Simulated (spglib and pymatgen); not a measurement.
Total pair distribution g(r) of the ideal crystal, all pairs weighted alike, broadened by a Gaussian of σ = 0.08 Å:

```csv
r (Å),g(r)
2.0,0.00
2.1,0.01
2.2,0.28
2.3,2.02
2.4,3.40
2.5,1.33
2.6,0.42
2.7,2.74
2.8,5.45
2.9,2.84
3.0,0.65
3.1,0.07
3.2,0.00
3.3,0.00
3.4,0.00
3.5,0.00
3.6,0.00
3.7,0.01
3.8,0.07
3.9,0.15
4.0,0.73
4.1,2.27
4.2,1.75
4.3,1.72
4.4,2.56
4.5,0.98
4.6,0.34
4.7,1.66
4.8,2.32
4.9,0.75
5.0,0.10
5.1,0.27
5.2,0.74
5.3,1.45
5.4,1.42
5.5,1.64
5.6,1.36
5.7,0.34
5.8,0.04
5.9,0.16
6.0,0.32
```

Which structure gives this pair distribution?
(A) Nb3Si2, P4/mbm (No. 127), a = b = 6.7456 Å, c = 3.5214 Å, α = β = γ = 90.00°
(B) NbSi2, P6₄22 (No. 181), a = b = 4.8059 Å, c = 6.5882 Å, α = β = 90.00°, γ = 120.00°
(C) NbP, I4₁md (No. 109), a = b = 3.3498 Å, c = 11.4802 Å, α = β = γ = 90.00°
(D) NbCo2, P6₃/mmc (No. 194), a = b = 4.7815 Å, c = 7.7651 Å, α = β = 90.00°, γ = 120.00°

D, NbCo2, P6₃/mmc (No. 194), a = b = 4.7815 Å, c = 7.7651 Å, α = β = 90.00°, γ = 120.00°

Other candidates: NbSi2, DFT-relaxed, Materials Project mp-12104; NbP, DFT-relaxed, Materials Project mp-9339; Nb3Si2, DFT-relaxed, Materials Project mp-1078996.

Coordinates from mp-1101983 of the Materials Project (computed, not measured). Analysis: spglib and pymatgen, 0.01 Å.
